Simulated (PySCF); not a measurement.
Gas-phase reaction: 2 CH₃CHO (ethanal) ⇌ CO + HCHO (formaldehyde) + C₂H₆

Energies from PySCF (xtb for GFN2), thermal terms from the rigid-rotor harmonic-oscillator model, ideal gas at 1 bar. The comparison is the NASA 1993 polynomial table, which mixes measured and estimated data. † marks an energy on the PBE0/def2-TZVP geometry and frequencies; other levels use their own. CCSD(T) freezes the core. 6-31G* has spherical d functions here. All species are closed-shell singlets. B3LYP is the form with VWN-RPA correlation. CCSD(T) isn't extrapolated to the basis-set limit.

```csv
level,"ΔH°(298 K), kJ"
table,29.4
B3LYP/6-31G*,46.1
CCSD(T)/def2-TZVPP†,17.2
GFN2-xTB,204.0
HF/6-31G*,(withheld)
HF/def2-TZVP†,(withheld)
PBE/def2-SVP,76.9
PBE/def2-TZVP†,(withheld)
PBE0/def2-SVP†,72.0
LDA/def2-TZVP†,(withheld)
ωB97X-V/def2-TZVP†,40.4
```

Complete the blanks.


- HF/6-31G*, ΔH°(298 K), kJ: -11.3
- HF/def2-TZVP†, ΔH°(298 K), kJ: -14.7
- PBE/def2-TZVP†, ΔH°(298 K), kJ: 64.9
- LDA/def2-TZVP†, ΔH°(298 K), kJ: 121.2
